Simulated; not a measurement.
Spin states of Sb(Me)3, started from a rough parent molecule geometry. Each multiplicity (1, 3, 5) was relaxed separately from this start (or a copy with other small noise):

```xyz
13

Sb    -0.0225     0.0272     1.2201
C      0.2010    -1.8234     0.1059
H      0.8433    -2.5080     0.5957
H      0.6430    -1.6063    -0.8515
H     -0.7846    -2.2787    -0.0297
C      1.4408     1.0876     0.0568
H      2.4609     0.7261     0.2650
H      1.4050     2.0947     0.2415
H      1.2366     0.9468    -0.9944
C     -1.6513     0.7646    -0.0040
H     -2.5506     0.1916     0.2737
H     -1.4037     0.5925    -1.0464
H     -1.8178     1.7854     0.1674
```

Charge 0. Energies are electronic, without zero-point terms. Only these multiplicities were tried. The multiplicity alone is fixed; the spatial state is the one that the search reached.

Which multiplicity is lowest with PBE0/def2-TZVP with def2 ECPs (unrestricted), and by how much?

Singlet < triplet < quintet. The singlet lies lowest; the triplet follows 58.8 kcal/mol above it.

```tsv
state	ΔE (kcal/mol)	<S²>	point group	bonding	Hessian
singlet	0.0	0.00	C3v	same bonds, pyramidal, angles summing to 285°	minimum
triplet	58.8	2.01	C1	same bonds, T-shaped	minimum
quintet	113.9	6.02	C1	complex of CH3Sb + CH3 + CH3 (closest contact H···H 2.9 Å)	very flat minimum (lowest mode 4 cm⁻¹; its symmetry is not resolved)
```

- singlet: distances Sb1–C2 2.159 Å, Sb1–C6 2.159 Å, Sb1–C10 2.159 Å; angles at Sb1 95, 95, 95°.
- triplet: distances Sb1–C2 2.310 Å, Sb1–C6 2.325 Å, Sb1–C10 2.154 Å; angles at Sb1 91, 93, 176°.
- quintet: distances Sb1–C6 2.163 Å.

Spin–orbit coupling is left out, which matters for heavy atoms.
quintet: Which piece holds the spin is not read from the run.
quintet: Distances between the pieces and their soft modes are only loosely converged.
